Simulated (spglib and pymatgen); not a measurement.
Simulated powder pattern, Cu Kα, λ = 1.54184 Å (kinematic, ideal powder, no thermal factors, no anomalous dispersion; the 14 strongest lines at most, above 1 %, up to 2θ = 90°):

```
2θ (°)  I/Imax (%)
------  ----------
16.25           13
23.01           12
28.30          100
36.78          7.6
40.47          5.8
47.02           22
47.07           44
55.78           28
55.87           14
68.68          6.8
75.87          5.4
75.95           11
87.43           14
87.55          7.2
```

**Question.** Which structure gives this pattern?
(A) Ca3(GaP2)2, C2/c (No. 15), a = 12.6375 Å, b = 9.8594 Å, c = 6.4472 Å, α = γ = 90.00°, β = 91.01°
(B) AlGaP2, P-4m2 (No. 115), a = b = 3.8655 Å, c = 5.4556 Å, α = β = γ = 90.00°
(C) Eu3GaP3, Cmce (No. 64), a = 18.3952 Å, b = 6.2385 Å, c = 12.1680 Å, α = β = γ = 90.00°
(D) Eu3(AlP2)2, C2/c (No. 15), a = 12.9466 Å, b = 10.0332 Å, c = 6.5538 Å, α = γ = 90.00°, β = 90.19°

**Answer.** B, AlGaP2, P-4m2 (No. 115), a = b = 3.8655 Å, c = 5.4556 Å, α = β = γ = 90.00°

Other candidates: Eu3(AlP2)2, DFT-relaxed, Materials Project mp-1205409; Ca3(GaP2)2, DFT-relaxed, Materials Project mp-1189986; Eu3GaP3, DFT-relaxed, Materials Project mp-1194348.

Structure: Materials Project mp-1228888, relaxed with DFT. Worked out with spglib and pymatgen to 0.01 Å.
